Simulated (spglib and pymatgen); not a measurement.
MgPt7: a form to analyse

```cif
data_Mg4Pt28
_chemical_formula_sum 'Mg4 Pt28'
_space_group_name_H-M_alt 'Fm-3m'
_space_group_IT_number 225
_space_group_name_Hall '-F 4 2 3'
_cell_length_a 7.87305
_cell_length_b 7.87305
_cell_length_c 7.87305
_cell_angle_alpha 90.000
_cell_angle_beta 90.000
_cell_angle_gamma 90.000
loop_
_atom_site_label
_atom_site_type_symbol
_atom_site_symmetry_multiplicity
_atom_site_Wyckoff_symbol
_atom_site_fract_x
_atom_site_fract_y
_atom_site_fract_z
_atom_site_occupancy
Mg1 Mg 4 a 0.00000 0.00000 0.00000 1
Pt1 Pt 24 d 0.00000 0.25000 0.25000 1
Pt2 Pt 4 b 0.50000 0.50000 0.50000 1
```

Task: Which lines does a powder of this crystal give with Cu Kα radiation (λ = 1.54184 Å)?

Result: Simulated powder pattern, Cu Kα, λ = 1.54184 Å (kinematic, ideal powder, no thermal factors, no anomalous dispersion; the 30 strongest lines at most, above 1 %, up to 2θ = 90°):

```json
[
 {"2θ (°)": "19.53", "I/Imax (%)": "8.5", "hkl": "(111)"},
 {"2θ (°)": "22.59", "I/Imax (%)": "4.6", "hkl": "(200)"},
 {"2θ (°)": "32.16", "I/Imax (%)": "3.9", "hkl": "(220)"},
 {"2θ (°)": "37.90", "I/Imax (%)": "5.0", "hkl": "(311)"},
 {"2θ (°)": "39.66", "I/Imax (%)": "100", "hkl": "(222)"},
 {"2θ (°)": "46.12", "I/Imax (%)": "49", "hkl": "(400)"},
 {"2θ (°)": "50.53", "I/Imax (%)": "2.3", "hkl": "(331)"},
 {"2θ (°)": "51.94", "I/Imax (%)": "2.1", "hkl": "(420)"},
 {"2θ (°)": "57.33", "I/Imax (%)": "1.6", "hkl": "(422)"},
 {"2θ (°)": "61.17", "I/Imax (%)": "1.7", "hkl": "(511)+(333)"},
 {"2θ (°)": "67.27", "I/Imax (%)": "33", "hkl": "(440)"},
 {"2θ (°)": "70.80", "I/Imax (%)": "1.7", "hkl": "(531)"},
 {"2θ (°)": "71.96", "I/Imax (%)": "1.0", "hkl": "(442)+(600)"},
 {"2θ (°)": "81.01", "I/Imax (%)": "40", "hkl": "(622)"},
 {"2θ (°)": "85.44", "I/Imax (%)": "12", "hkl": "(444)"},
 {"2θ (°)": "88.74", "I/Imax (%)": "1.0", "hkl": "(711)+(551)"}
]
```

Structure: Materials Project mp-1206346, relaxed with DFT. By spglib and pymatgen, symprec 0.01 Å.
